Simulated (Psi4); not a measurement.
AlF, charge +1, doublet, at a GFN2-xTB geometry (such geometries of metal compounds can be far from the true shape) (a state made from the parent by changing its charge; the spin is typed, not shown lowest); CCSD(T)/def2-SV(P) in Psi4 1.11.

The Psi4 input:
```
memory 2 GB

molecule mol {
1 2
Al   -0.000000   -0.000000   -0.660215
F     0.000000    0.000000    0.953644
}

set {
  basis def2-sv(p)
  reference uhf
}

energy('ccsd(t)')
print_variables()
```

What the program printed (banner, timings and long lists left out):

```
   => Loading Basis Set <=

    Name: DEF2-SV(P)
    Role: ORBITAL
    Keyword: BASIS

         ---------------------------------------------------------
                                   SCF
               by Justin Turney, Rob Parrish, Andy Simmonett
                          and Daniel G. A. Smith
                              UHF Reference
         ---------------------------------------------------------

  ==> Geometry <==

    Molecular point group: c2v
    Full point group: C_inf_v

    Geometry (in Angstrom), charge = 1, multiplicity = 2:

       Center              X                  Y                   Z               Mass
    ------------   -----------------  -----------------  -----------------  -----------------
         AL           0.000000000000     0.000000000000    -0.666828682270    26.981538530000
         F            0.000000000000     0.000000000000     0.947030317730    18.998403162730

  Running in c2v symmetry.

  Rotational constants: A = ************  B =      0.58056  C =      0.58056 [cm^-1]
  Rotational constants: A = ************  B =  17404.86379  C =  17404.86379 [MHz]
  Nuclear repulsion =   38.363781252507195

  Charge       = 1
  Multiplicity = 2
  Electrons    = 21
  Nalpha       = 11
  Nbeta        = 10

  ==> Algorithm <==

  SCF Algorithm Type is PK.
  DIIS enabled.
  MOM disabled.
  Fractional occupation disabled.
  Guess Type is SAD.
  Energy threshold   = 1.00e-08
  Density threshold  = 1.00e-08
  Integral threshold = 1.00e-12

  ==> Primary Basis <==

  Basis Set: DEF2-SV(P)
    Blend: DEF2-SV(P)
    Number of shells: 14
    Number of basis functions: 32
    Number of Cartesian functions: 34
    Spherical Harmonics?: true
    Max angular momentum: 2

  ==> Integral Setup <==

  Using in-core PK algorithm.
   Calculation information:
      Number of atoms:                   2
      Number of AO shells:              14
      Number of primitives:             30
      Number of atomic orbitals:        34
      Number of basis functions:        32

      Integral cutoff                 1.00e-12
      Number of threads:                 1

  Performing in-core PK
  Using 279312 doubles for integral storage.
  We computed 5460 shell quartets total.
  Whereas there are 5565 unique shell quartets.

  ==> DiskJK: Disk-Based J/K Matrices <==

    J tasked:                  Yes
    K tasked:                  Yes
    wK tasked:                  No
    Schwarz Cutoff:          1E-12

[...]
  @UHF Final Energy:  -340.94355116106942
    Total Energy =                       -340.9435511610694789
[...]
      5   9   5  20         0.0229688185
      8   5  14   6         0.0229004306
     10   5  19   6         0.0229004306
      6   5  11  12        -0.0172279717

    SCF energy       (wfn)                    = -340.943551161069422
    Reference energy (file100)                = -340.943551161069593

    Opposite-spin MP2 correlation energy      =   -0.159821472261471
    Same-spin MP2 correlation energy          =   -0.062358504310003
    Singles MP2 correlation energy            =   -0.000000000000000
    MP2 correlation energy                    =   -0.222179976571474
      * MP2 total energy                      = -341.165731137641046

    Opposite-spin CCSD correlation energy     =   -0.168940327391893
    Same-spin CCSD correlation energy         =   -0.055079066952832
    Singles CCSD correlation energy           =    0.000000000000000
    CCSD correlation energy                   =   -0.224019394344726
      * CCSD total energy                     = -341.167570555414329

            **************************
            *                        *
            *        CCTRIPLES       *
            *                        *
            **************************

    Wave function   =    CCSD_T
    Reference wfn   =      UHF

    Nuclear Rep. energy (wfn)                =   38.363781252507195
    SCF energy          (wfn)                = -340.943551161069422
    Reference energy    (file100)            = -340.943551161069593
    CCSD energy         (file100)            =   -0.224019394344726
    Total CCSD energy   (file100)            = -341.167570555414329

    Number of ijk index combinations:
    Spin Case AAA:                                 165
    Spin Case BBB:                                 120
    Spin Case AAB:                                 550
    Spin Case ABB:                                 495
    AAA (T) energy                             =   -0.000122145119669
    BBB (T) energy                             =   -0.000078956567604
    AAB (T) energy                             =   -0.002100437705369
    ABB (T) energy                             =   -0.001754362466910
    (T) energy                                   =   -0.004055901859551
      * CCSD(T) total energy                     = -341.171626457273874

  Variable Map:
  ----------------------------------------------------------------------------
[...]
  Array Variable Map:
  ----------------------------------------------------------------------------
[...]
[...]
```
